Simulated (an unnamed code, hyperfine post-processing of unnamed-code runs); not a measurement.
# Li2MnF4: isotropic lines and sites in a paramagnetic 7Li spectrum

Calculated values: DFT, PBEsol+U, plane-wave PAW, default files (PAW set soft_2), collinear spin, scalar-relativistic (unnamed code), contact and point-dipole shifts scaled to 320 K with Θ = 0 K (a pure Curie law); spin-only moments, above the ordering temperature.

```xyz
14
Lattice="8.8151 0.0000 0.0000 0.0000 4.4075 0.0000 0.0000 0.0000 5.0065" Properties=species:S:1:pos:R:3 pbc="T T T"
Mn    0.0000    0.0000    0.0000
Mn    4.4075    0.0000    0.0000
F     3.3864    3.3864    1.4108
F     7.7939    3.3864    1.4108
F     3.3864    1.0212    3.5957
F     7.7939    1.0212    3.5957
F     1.0212    1.0212    1.4108
F     5.4287    1.0212    1.4108
F     1.0212    3.3864    3.5957
F     5.4287    3.3864    3.5957
Li    2.2038    0.0000    2.5033
Li    6.6113    0.0000    2.5033
Li    0.0000    2.2038    2.5033
Li    4.4075    2.2038    2.5033
```

7Li MAS at 2.35 T (38.9 MHz), 60 kHz, 320 K; contact and dipolar shift alone, no orbital or quadrupolar part; lines under 1.5 % of the strongest are left out. Lines of the NMR spectrum (strongest = 100):

```csv
position (ppm),intensity
-2976.9,2.3
-1434.0,9.3
108.8,100
1651.7,12
```

Q: Find the isotropic shifts among the lines and assign them to the Li sites.

Sidebands are spaced by 1543 ppm (the spinning rate over the resonance of 38.9 MHz). An isotropic line need not be the tallest: it is the area-weighted centre of its own family of sidebands, and the one that stays put when the rate is changed. Isotropic shifts: 109 ppm for atom 11 and the 3 atoms equivalent to it (4 Mn through links of 116° (4)), reduced anisotropy -1812 ppm.

Wall times in the study that this comes from, which may hold more runs than are used here (unnamed code, Li2MnF4, 14 atoms), all on 4 threads of Arm Neoverse V2, shared host:

| run | level | k-mesh | cutoff | runs | wall time |
| --- | --- | --- | --- | --- | --- |
| relaxation of atoms and fields at the nuclei | PBEsol+U, spin-polarised | 3×5×4 | 420 eV | 1 | 26 s |
| SCF and fields at the nuclei | PBEsol+U, spin-polarised | 3×5×5 | 420 eV | 3 | 9.2 to 18 s each |
| SCF and fields at the nuclei | r2SCAN, spin-polarised | 3×5×5 | 500 eV | 1 | 38 s |
| SCF and fields at the nuclei (altered settings) | PBEsol+U, spin-polarised | 1×1×1 | 420 eV | 1 | 2 s |
| SCF and fields at the nuclei (altered settings) | PBEsol+U, spin-polarised | 3×5×5 | 420 eV | 1 | 16 s |

[Logs are printed without paths, hosts, clocks, repeated set-up lines and the standing remarks that a program may print on its own settings, such as how far it seeks lower states.]

[Hosts, paths, dates, database ids (printed as entryN), source tags and the programs' standing remarks are cut or masked in the printed files.]
